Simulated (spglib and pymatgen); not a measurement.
# NaVCdO4 structure problem

NaVCdO₄: orthorhombic, a = 6.2166 Å, b = 9.5151 Å, c = 6.8748 Å, α = 90.00°, β = 90.00°, γ = 90.00°.

### Question
Compute d for (-1 2 3) and (-2 3 2) and their interplanar angle.

### Answer
d(-1 2 3) = 1.959 Å, d(-2 3 2) = 1.865 Å, angle between normals 26.5°; both lie in the zone [-5 -4 1].

### Question
Give the spacings of the planes (131) and (-1 0 2) and the angle between them.

### Answer
d(131) = 2.613 Å, d(-1 0 2) = 3.008 Å, angle between normals 82.6°; both lie in the zone [2 -1 1].

### Question
Give the spacings of the planes (1 1 -1) and (3 3 -1) and the angle between them.

### Answer
d(1 1 -1) = 4.149 Å, d(3 3 -1) = 1.682 Å, angle between normals 23.0°; both lie in the zone [1 -1 0].

Structure: Materials Project mp-560259, relaxed with DFT. Analysis: spglib and pymatgen, 0.01 Å.
